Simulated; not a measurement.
The molecule CH+, multiplicity 3 (an upper state: multiplicity 1 came lower at CCSD(T)/def2-TZVPP on PBE0 minima).

Seven points along R, fitted to fifth degree in 1/R; most abundant isotopes. Runs in def2 and cc sets follow the lowest solution found near the PBE0 minimum.

Programs: an electronic-structure code (Gaussian basis) for Hartree–Fock, density functionals and correlated methods. Each number belongs to the level named beside it.

| level | r_e (Å) | ω_e (cm⁻¹) | α_e (cm⁻¹) | B_e (cm⁻¹) |
|---|---|---|---|---|
| PBE/def2-TZVPP | 1.150 | 2574 | 0.65 | 13.7 |
| PBE0/def2-TZVPP | 1.137 | 2690 | 0.63 | 14.0 |
| wB97X-V/def2-TZVPP | 1.144 | 2649 | 0.61 | 13.9 |
| CCSD/def2-TZVPP | 1.134 | 2706 | 0.62 | 14.1 |
| CCSD(T)/def2-TZVPP | 1.136 | 2689 | 0.62 | 14.1 |

Correlated levels freeze the cores.

The program is a quantum-chemistry and plane-wave code.
